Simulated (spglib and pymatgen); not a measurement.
# La2NCl3 in Ibam

Space group Ibam (No. 72); a = 6.943 Å, b = 13.817 Å, c = 6.166 Å, α = 90.00°, β = 90.00°, γ = 90.00°

| atom | site | symmetry | x | y | z |
|---|---|---|---|---|---|
| La | 8j | ..m | 0.1770 | 0.0937 | 0.0000 |
| N | 4a | 222 | 0.0000 | 0.0000 | 0.2500 |
| Cl | 4b | 222 | 0.0000 | 0.5000 | 0.2500 |
| Cl | 8j | ..m | 0.3132 | 0.3025 | 0.0000 |

Problem. How many optical modes are there at Γ, of which symmetry, and which show in IR and Raman spectra?

Solution. Point group mmm, 12 atoms in the primitive cell, 36 modes. Γ = 4Ag + 6B1g + 4B2g + 4B3g + 2Au + 4B1u + 6B2u + 6B3u. Acoustic: B1u + B2u + B3u. IR active: 3B1u + 5B2u + 5B3u. Raman active: 4Ag + 6B1g + 4B2g + 4B3g. Silent: 2Au. (Labels as in phonopy's character tables, standard setting.)

Coordinates from mp-1103604 of the Materials Project (computed, not measured). Analysis: spglib and pymatgen, 0.01 Å.
